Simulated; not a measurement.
**What a tighter setting buys: scf.convergence.dr2_threshold, BIr2 (P1, 6 atoms in the cell)**

```xyz
6
Lattice="3.8871 0.0000 0.0000 0.0000 3.8871 0.0000 0.0000 0.0000 5.9311" Properties=species:S:1:pos:R:3 pbc="T T T"
Ir    -0.0730     0.1203    -0.1139
Ir     1.9131     1.9274     0.1039
Ir     1.9016     0.0114     1.6313
Ir     0.0309     1.9652     4.2746
B      1.9922    -0.0988     4.2143
B      0.0659     1.9052     1.7521
```

Computed with PBE (plane waves, PAW).

Base settings: kpoints.mp_grid.grid = 8 8 5; hamiltonian.xc = pbe; hamiltonian.pseudopotentials = {kind: paw} (the program's default PAW files); scf.occupations.method = cold; scf.occupations.width = 0.05 eV.

Misses are taken against the tightest run, 1e-12 eV, which need not be fully converged itself.

The count of work is k-points × plane waves × bands × iterations; it is no time, and leaves out set-up, grids and terms that scale otherwise. 

The starting cell was generated: these elements placed on a structure prototype, without a prior relaxation; it need not be a known phase or ordering of this composition. Its atoms were displaced at random. Spin polarisation is off. In the base run, with a pressure of about -11 GPa the cell is away from its equilibrium volume at this level. In the base run, forces exceed 1 eV/Å.

The runs (scf.convergence.dr2_threshold): 0.1 eV | 0.01 eV | 0.001 eV | 0.0001 eV | 1e-05 eV | 1e-06 eV | 1e-08 eV | 1e-10 eV | 1e-12 eV.

**Question.** Which is the coarsest setting among those run that, with all tighter ones, holds the force on any atom within 0.01 eV/Å of the reference, and what does it save?

**Answer.** 0.01 eV, off by 0.0085 eV/Å; it needs 0.27 of the reference's count of work.

**Question.** Which is the coarsest setting among those run that, with all tighter ones, holds the force on any atom within 0.005 eV/Å of the reference, and what does it save?

**Answer.** 0.0001 eV, off by 0.0033 eV/Å; it needs 0.36 of the reference's count of work.

**Question.** What does the step from 0.1 eV to 1e-05 eV buy?

**Answer.** It takes the miss in the force on any atom from 0.040 to 0.0001 eV/Å, for 3.0 times the count of work.

| scf.convergence.dr2_threshold | largest difference in the force on any atom (eV/Å) | count of work / reference |
|---|---|---|
| 0.1 eV | 0.040 | 0.18 |
| 0.01 eV | 0.008 | 0.27 |
| 0.001 eV | 0.009 | 0.27 |
| 0.0001 eV | 0.003 | 0.36 |
| 1e-05 eV | 0.000 | 0.55 |
| 1e-06 eV | 0.000 | 0.55 |
| 1e-08 eV | 0.000 | 0.73 |
| 1e-10 eV | 0.000 | 0.82 |
| 1e-12 eV | 0.000 | 1.0 |

Keys are those of the program.
